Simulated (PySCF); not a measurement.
C3H9Al, SMILES C[CH](C)[AlH2].

Coordinates come from a ωB97X-D3(BJ)/def2-SVP optimisation. The structure was generated by enumeration; whether it is a known compound was not checked.

These are C-PCM-B3LYP/def2-SVP run with PySCF values and carry that method's errors.

The values are the electrostatic part of the solvation free energy, E(continuum) − E(gas) at the gas-phase geometry, in a cavity of scaled van der Waals radii (PySCF's table); cavitation and dispersion terms are not included. A continuum can't describe solvent molecules that bind to the metal. In vacuum the orbital gap is 5.43 eV. The dipole moment in vacuum is 0.68 D.

**Question.** Estimate the values in water (ε = 78.36), N,N-dimethylformamide (ε = 37.22), dimethylsulfoxide (ε = 46.83). (Estimate from the structure and the level; the computed values follow.)

**Answer.** 
| solvent | ε | ΔG(elec) (kcal/mol) | dipole (D) | gap (eV) |
|---|---|---|---|---|
| water | 78.36 | -4.1 | 0.82 | 5.74 |
| N,N-dimethylformamide | 37.22 | -4.1 | 0.82 | 5.73 |
| dimethylsulfoxide | 46.83 | -4.1 | 0.82 | 5.73 |
